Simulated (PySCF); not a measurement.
Gas-phase reaction: 2 BClF → BF2 + BCl + Cl

Computed with PySCF and rigid-rotor harmonic-oscillator thermochemistry at 1 bar. The comparison is the NASA 1993 polynomial table, which mixes measured and estimated data. After a fit of one offset per element over all species, the range-separated, M06-2X, PBE0/def2-QZVP and CCSD(T)/def2-TZVPP enthalpies, where run, lie to one side of the table for BClF (+50 kJ/mol), BF2 (+92 kJ/mol), BCl (+35 kJ/mol): a fault of the table's entry, another state or a shared error of the levels is possible; this was not checked at source. † marks an energy on the PBE0/def2-TZVP geometry and frequencies. CCSD(T) freezes the core. Open shells (unrestricted): BClF (multiplicity 2), BF2 (multiplicity 2), Cl (multiplicity 2, electronic degeneracy 6); the rest are closed-shell singlets. Spin-orbit splitting is ignored; it lowers the true energy and changes the entropy of Cl. For this reaction the table lies outside the span of B3LYP, CCSD(T), M06-2X, MP2, PBE0, r2SCAN, ωB97M-V, ωB97X-V in their largest bases here; which side is off was not settled. CCSD(T) isn't extrapolated to the basis-set limit; its ΔH°(298 K) is 307.6 kJ in def2-SVP and 311.4 kJ in def2-TZVPP. The harmonic model lacks anharmonicity and excited electronic states, which grow with temperature; levels with a mode under 35 cm⁻¹ are left out. The table's entry may be an old estimate for BClF, BF2, BCl (not checked at source).

ΔH° and ΔS° at 298 K: table 300 kJ, 96 J/K; BLYP/def2-TZVP† 330 kJ, 99 J/K; CCSD(T)/def2-TZVPP† 311 kJ, 99 J/K; M06-2X/def2-TZVP† 346 kJ, 99 J/K; PBE0/def2-QZVP† 363 kJ, 99 J/K; PBE0/def2-SVP† 375 kJ, 99 J/K.

Task: With the heat capacities included, give log10 K at 500, 800, 1000, 1400, 1800 K for each.

Result: 
```tsv
T (K)	table	BLYP/def2-TZVP†	CCSD(T)/def2-TZVPP†	M06-2X/def2-TZVP†	PBE0/def2-QZVP†	PBE0/def2-SVP†
500	-26.3	-29.3	-27.3	-31.0	-32.7	-34.0
800	-14.4	-16.3	-15.1	-17.3	-18.5	-19.2
1000	-10.5	-12.0	-11.0	-12.8	-13.7	-14.3
1400	-5.9	-7.0	-6.3	-7.6	-8.2	-8.7
1800	-3.4	-4.2	-3.7	-4.7	-5.2	-5.6
```
Ten kJ in ΔG° is worth 1.04 decades in K at 500 K and 0.29 at 1800 K. Holding ΔH° and ΔS° at their 298 K values would give -3.7 (table), -4.4 (BLYP/def2-TZVP†), -3.9 (CCSD(T)/def2-TZVPP†) at 1800 K.
